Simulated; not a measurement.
DFT, PBE, plane waves, the program's default PAW files: SnO2, atoms displaced (from the phase in space group 136, mp-856) (O4Sn2), 6 atoms. Basis and mesh were picked for this test and aren't claimed converged.

```
Quantity                                                 Result
------------------------------  -------------------------------
cell                            4.76, 4.76, 3.21 Å; 90, 90, 90°
distance to the nearest atom                     1.98 to 2.03 Å
task                                               single point
k mesh                                                    4×4×6
hamiltonian.xc                                              pbe
kind of files                                               paw
scf.occupations.method                              fermi_dirac
scf.occupations.width                                   0.05 eV
output.forces                                              true
binding of workers (--pin)                                  off
k-point pools (--kpoint-pools)                                1
memory maximum (--max-ram)                                 8GiB
accuracy                                       medium (default)
basis.precision                                  auto (default)
basis.xc_grid                                       2 (default)
scf.eigensolver.kind                             auto (default)
scf.mixing.algorithm                             auto (default)
scf.mixing.preconditioner                        auto (default)
scf.convergence.dr2_threshold                   1e-07 (default)
scf.lower_state_search                          light (default)
k-points after symmetry                                      52
bands at the start                                           32
electrons                                                    52
plane waves at Γ                                           1435
cutoff (eV)                                                 420
FFT grid                                               32×32×24
symmetry operations                                           1
```

One run each. The counts of a restarted run leave out the earlier run.

All on 4 threads. Base settings, kept where nothing else is said: earlier_run = none (default) (scf.initial_density.chi_scale, scf.initial_density.normalization, checkpoint.read, checkpoint.density_extrapolation, kpoints.initial_grid not set). The settings tried:
- scf.initial_density.chi_scale = 0, scf.initial_density.normalization = cell
- kpoints.initial_grid = auto
- checkpoint.read = first.ck, earlier_run = first_atom_moved_ang=0.03 orbitals_saved=false
- checkpoint.read = first.ck, earlier_run = first_atom_moved_ang=0.1 orbitals_saved=false, checkpoint.density_extrapolation = follow_atoms
- checkpoint.read = first.ck, earlier_run = first_atom_moved_ang=0.1 orbitals_saved=false
- checkpoint.read = first.ck, earlier_run = first_atom_moved_ang=0 orbitals_saved=false hamiltonian.xc=lda
- checkpoint.read = first.ck, earlier_run = first_atom_moved_ang=0 orbitals_saved=false scf.convergence.dr2_threshold=0.001
- scf.initial_density.chi_scale = 0.1
- the base settings
- checkpoint.read = first.ck, earlier_run = first_atom_moved_ang=0 orbitals_saved=false kpoints.mp_grid.grid=2×2×3
- checkpoint.read = first.ck, earlier_run = first_atom_moved_ang=0.3 orbitals_saved=false
- checkpoint.read = first.ck, earlier_run = first_atom_moved_ang=0 orbitals_saved=true scf.convergence.dr2_threshold=0.001
- checkpoint.read = first.ck, earlier_run = first_atom_moved_ang=0.1 orbitals_saved=false, checkpoint.density_extrapolation = none
- checkpoint.read = first.ck, earlier_run = first_atom_moved_ang=0.03 orbitals_saved=true, checkpoint.density_extrapolation = none

Task: Name the extremes by SCF iterations (all cycles of the run, searches included): fewest, most, and any that don't converge.

Result: Fewest SCF iterations (all cycles of the run, searches included): checkpoint.read = first.ck, earlier_run = first_atom_moved_ang=0 orbitals_saved=false scf.convergence.dr2_threshold=0.001 (2); checkpoint.read = first.ck, earlier_run = first_atom_moved_ang=0 orbitals_saved=true scf.convergence.dr2_threshold=0.001 (2). Most among those that reach the base run's result: kpoints.initial_grid = auto (12); checkpoint.read = first.ck, earlier_run = first_atom_moved_ang=0.1 orbitals_saved=false, checkpoint.density_extrapolation = none (10); checkpoint.read = first.ck, earlier_run = first_atom_moved_ang=0.03 orbitals_saved=true, checkpoint.density_extrapolation = none (9). All converged.

```tsv
setting	SCF iterations (all cycles of the run, searches included)	applications of H to a band	end
checkpoint.read = first.ck, earlier_run = first_atom_moved_ang=0 orbitals_saved=false scf.convergence.dr2_threshold=0.001	2	18824	converged
checkpoint.read = first.ck, earlier_run = first_atom_moved_ang=0 orbitals_saved=true scf.convergence.dr2_threshold=0.001	2	12285	converged
the base settings	6	25388	converged
checkpoint.read = first.ck, earlier_run = first_atom_moved_ang=0.03 orbitals_saved=false	6	25715	converged
checkpoint.read = first.ck, earlier_run = first_atom_moved_ang=0 orbitals_saved=false kpoints.mp_grid.grid=2×2×3	6	31840	converged
checkpoint.read = first.ck, earlier_run = first_atom_moved_ang=0 orbitals_saved=false hamiltonian.xc=lda	7	30292	converged
scf.initial_density.chi_scale = 0.1	8	31623	converged
scf.initial_density.chi_scale = 0, scf.initial_density.normalization = cell	8	30709	converged
checkpoint.read = first.ck, earlier_run = first_atom_moved_ang=0.1 orbitals_saved=false	8	33011	converged
checkpoint.read = first.ck, earlier_run = first_atom_moved_ang=0.3 orbitals_saved=false	8	31157	converged
checkpoint.read = first.ck, earlier_run = first_atom_moved_ang=0.1 orbitals_saved=false, checkpoint.density_extrapolation = follow_atoms	8	33011	converged
checkpoint.read = first.ck, earlier_run = first_atom_moved_ang=0.03 orbitals_saved=true, checkpoint.density_extrapolation = none	9	31686	converged
checkpoint.read = first.ck, earlier_run = first_atom_moved_ang=0.1 orbitals_saved=false, checkpoint.density_extrapolation = none	10	33979	converged
kpoints.initial_grid = auto	12	35238	converged
```

Keys are those of the program.
